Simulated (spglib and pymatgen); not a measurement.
## NdCoP in P4/nmm

Space group P4/nmm, origin choice 1 (No. 129); a = b = 3.887 Å, c = 7.641 Å, α = β = γ = 90.00°

```tsv
atom	site	symmetry	x	y	z
Nd	2c	4mm	0.0000	0.5000	0.2997
Co	2a	-4m2	0.0000	0.0000	0.0000
P	2c	4mm	0.5000	0.0000	0.1580
```

In the conventional cell, repeated periodically, the Co atom at (0.0000, 0.0000, 0.0000) of the first cell is replaced by Sc; no atom relaxes.

Problem. Give the symmetry of the changed crystal and its independent sites.

Solution. Tetragonal, point group -42m (order 8, from 16), Pearson symbol tP6. Sites in one of the equivalent settings:

Space group P-4m2 (No. 115); a = b = 3.887 Å, c = 7.641 Å, α = β = γ = 90.00°

```tsv
atom	site	symmetry	x	y	z
Nd	2g	2mm.	0.0000	0.5000	0.2997
Sc	1a	-4m2	0.0000	0.0000	0.0000
Co	1b	-4m2	0.5000	0.5000	0.0000
P	2g	2mm.	0.5000	0.0000	0.1580
```

The structure is the DFT-relaxed one (GGA, GGA+U or r2SCAN) of Materials Project entry mp-1018813. Analysis: spglib and pymatgen, 0.01 Å.
